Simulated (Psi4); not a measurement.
H4O4Zr (SMILES [OH][Zr]([OH])([OH])[OH]), singlet, geometry from GFN2-xTB (such geometries of metal compounds can be far from the true shape) (core potentials on Zr); Psi4 with PBE0/def2-SVP.

Psi4 was given this input:
```
memory 2 GB

molecule {
0 1
  Zr   -0.00000000   -0.00000000    0.00000000
  O     1.49781484   -0.63284109   -0.96548541
  H     2.39183933   -0.49139862   -0.62499153
  O     0.63401573    0.49374622    1.71182298
  H     0.34326128    1.32148020    2.11868926
  O    -0.84944259    1.52865003   -0.71956625
  H    -1.70113362    1.44569663   -1.17008037
  O    -1.28238799   -1.38955517   -0.02677132
  H    -1.03396699   -2.27577821   -0.32361737
}

set basis def2-svp

energy('pbe0')
print_variables()
```

The log (banner, timings and long lists left out):

```
   => Loading Basis Set <=

    Name: DEF2-SVP
    Role: ORBITAL
    Keyword: BASIS

    !!!  WARNING: ECP capability is in beta. Please check occupations closely.  !!!

         ---------------------------------------------------------
                                   SCF
               by Justin Turney, Rob Parrish, Andy Simmonett
                          and Daniel G. A. Smith
                              RKS Reference
         ---------------------------------------------------------

  ==> Geometry <==

    Molecular point group: c1
    Full point group: C1

    Geometry (in Angstrom), charge = 0, multiplicity = 1:

       Center              X                  Y                   Z               Mass
    ------------   -----------------  -----------------  -----------------  -----------------
         ZR           0.000000001013     0.000000001013     0.000000000064    89.904697700000
         O            1.497814841013    -0.632841088987    -0.965485409936    15.994914619570
         H            2.391839331013    -0.491398618987    -0.624991529936     1.007825032230
         O            0.634015731013     0.493746221013     1.711822980064    15.994914619570
         H            0.343261281013     1.321480201013     2.118689260064     1.007825032230
         O           -0.849442588987     1.528650031013    -0.719566249936    15.994914619570
         H           -1.701133618987     1.445696631013    -1.170080369936     1.007825032230
         O           -1.282387988987    -1.389555168987    -0.026771319936    15.994914619570
         H           -1.033966988987    -2.275778208987    -0.323617369936     1.007825032230

  Running in c1 symmetry.

  Rotational constants: A =      0.10405  B =      0.10405  C =      0.09123 [cm^-1]
  Rotational constants: A =   3119.33476  B =   3119.33475  C =   2734.93058 [MHz]
  Nuclear repulsion =  216.032094457321989

  Charge       = 0
  Multiplicity = 1
  Electrons    = 48
  Nalpha       = 24
  Nbeta        = 24

  ==> Algorithm <==

  SCF Algorithm Type is DF.
  DIIS enabled.
  MOM disabled.
  Fractional occupation disabled.
  Guess Type is SAD.
  Energy threshold   = 1.00e-06
  Density threshold  = 1.00e-06
  Integral threshold = 1.00e-12

  ==> Primary Basis <==

  Basis Set: DEF2-SVP
    Blend: DEF2-SVP
    Number of shells: 47
    Number of basis functions: 107
    Number of Cartesian functions: 116
    Spherical Harmonics?: true
    Max angular momentum: 3

  Core potential: DEF2-SVP
    Number of shells: 4
    Number of ECP primitives: 14
    Number of ECP core electrons: 28
    Max angular momentum: 3

  ==> DFT Potential <==

   => LibXC <=

    Version 7.1.2
    S. Lehtola, C. Steigemann, M. J. T. Oliveira, and M. A. L. Marques,  SoftwareX 7, 1–5 (2018) (10.1016/j.softx.2017.11.002)

   => Composite Functional: PBE0 <=

    PBE0 Hyb-GGA Exchange-Correlation Functional

    C. Adamo and V. Barone,  J. Chem. Phys. 110, 6158 (1999) (10.1063/1.478522)
    M. Ernzerhof and G. E. Scuseria,  J. Chem. Phys. 110, 5029 (1999) (10.1063/1.478401)

    Deriv               =              1
    GGA                 =           TRUE
    Meta                =          FALSE

    Exchange Hybrid     =           TRUE
    MP2 Hybrid          =          FALSE

   => Exchange Functionals <=

    0.7500   Perdew, Burke & Ernzerhof

   => Exact (HF) Exchange <=

    0.2500               HF

   => Correlation Functionals <=

    1.0000   Perdew, Burke & Ernzerhof

   => LibXC Density Thresholds  <==

    XC_HYB_GGA_XC_PBEH:  1.00E-15

   => Molecular Quadrature <=

    Radial Scheme          =       TREUTLER
    Pruning Scheme         =           NONE
    Nuclear Scheme         =       TREUTLER

    Blocking Scheme        =         OCTREE
    BS radius alpha        =              1
    Pruning alpha          =              1
    Radial Points          =             75
    Spherical Points       =            302
    Total Points           =         195987
    Total Blocks           =           1487
    Max Points             =            256
    Max Functions          =            104
    Weights Tolerance      =       1.00E-15

   => Loading Basis Set <=

    Name: (DEF2-SVP AUX)
    Role: JKFIT
    Keyword: DF_BASIS_SCF

  ==> Integral Setup <==

  SCF_SUBTYPE=INCORE selected. In-core MEM_DF algorithm will be used.
  Using in-core AOs.

  ==> MemDFJK: Density-Fitted J/K Matrices <==

    J tasked:                   Yes
    K tasked:                   Yes
    wK tasked:                   No
    Algorithm:                 Core
    Schwarz Cutoff:           1E-12
    Mask sparsity (%):       2.2535
    Fitting Condition:        1E-10

   => Auxiliary Basis Set <=

  Basis Set: (DEF2-SVP AUX)
    Blend: DEF2-UNIVERSAL-JKFIT
    Number of shells: 173
    Number of basis functions: 635
    Number of Cartesian functions: 836
    Spherical Harmonics?: true
    Max angular momentum: 6

  Minimum eigenvalue in the overlap matrix is 1.5723942151E-02.
  Reciprocal condition number of the overlap matrix is 3.5069717816E-03.
    Using symmetric orthogonalization.

  ==> Pre-Iterations <==

  SCF Guess: Superposition of Atomic Densities via on-the-fly atomic UHF (no occupation information).

 WARNING: Atomic UHF is not converging! Try casting from a smaller basis or call Rob at CCMST.
   -------------------------
    Irrep   Nso     Nmo
   -------------------------
     A        107     107
   -------------------------
    Total     107     107
   -------------------------

  ==> Iterations <==

                           Total Energy        Delta E     RMS |[F,P]|

   @DF-RKS iter SAD:  -348.47823178962363   -3.48478e+02   0.00000e+00
   @DF-RKS iter   1:  -349.22975572250118   -7.51524e-01   1.34576e-02 ADIIS/DIIS
   @DF-RKS iter   2:  -347.31981178870006    1.90994e+00   2.40330e-02 ADIIS/DIIS
   @DF-RKS iter   3:  -349.98839923604595   -2.66859e+00   2.43994e-03 ADIIS/DIIS
   @DF-RKS iter   4:  -350.01877896334855   -3.03797e-02   7.71110e-04 ADIIS/DIIS
   @DF-RKS iter   5:  -350.02101968478246   -2.24072e-03   4.25524e-04 ADIIS/DIIS
   @DF-RKS iter   6:  -350.02183581081789   -8.16126e-04   3.49290e-05 DIIS
   @DF-RKS iter   7:  -350.02184168152655   -5.87071e-06   5.20932e-06 DIIS
   @DF-RKS iter   8:  -350.02184177370157   -9.21750e-08   3.28176e-06 DIIS
   @DF-RKS iter   9:  -350.02184182046585   -4.67643e-08   6.54540e-07 DIIS
  Energy and wave function converged.

  ==> Post-Iterations <==

   Electrons on quadrature grid:
      Ntotal   =   48.0000799856 ; deviation = 7.999e-05

    Orbital Energies [Eh]
    ---------------------

    Doubly Occupied:

[...]
    Virtual:

[...]
    Final Occupation by Irrep:
              A
    DOCC [    24 ]
    NA   [    24 ]
    NB   [    24 ]

  @DF-RKS Final Energy:  -350.02184182046585

   => Energetics <=

    Nuclear Repulsion Energy =            216.0320944573219890
    One-Electron Energy =                -927.1268172353585442
    Two-Electron Energy =                 392.7391547733984112
    DFT Exchange-Correlation Energy =     -31.6662738158276618
    Empirical Dispersion Energy =           0.0000000000000000
    VV10 Nonlocal Energy =                  0.0000000000000000
    Total Energy =                       -350.0218418204658519

Computation Completed

Properties will be evaluated at   0.000000,   0.000000,   0.000000 [a0]

Properties computed using the SCF density matrix

 Multipole Moments:

 ------------------------------------------------------------------------------------
     Multipole            Electronic (a.u.)      Nuclear  (a.u.)        Total (a.u.)
 ------------------------------------------------------------------------------------

 L = 1.  Multiply by 2.5417464519 to convert [e a0] to [Debye]
 Dipole X            :          0.0000212           -0.0000001            0.0000211
 Dipole Y            :         -0.0000070           -0.0000001           -0.0000070
 Dipole Z            :          0.0000077           -0.0000000            0.0000077
 Magnitude           :                                                    0.0000236

 ------------------------------------------------------------------------------------

  Variable Map:
  ----------------------------------------------------------------------------
[...]
  Array Variable Map:
  ----------------------------------------------------------------------------
[...]
[...]
```
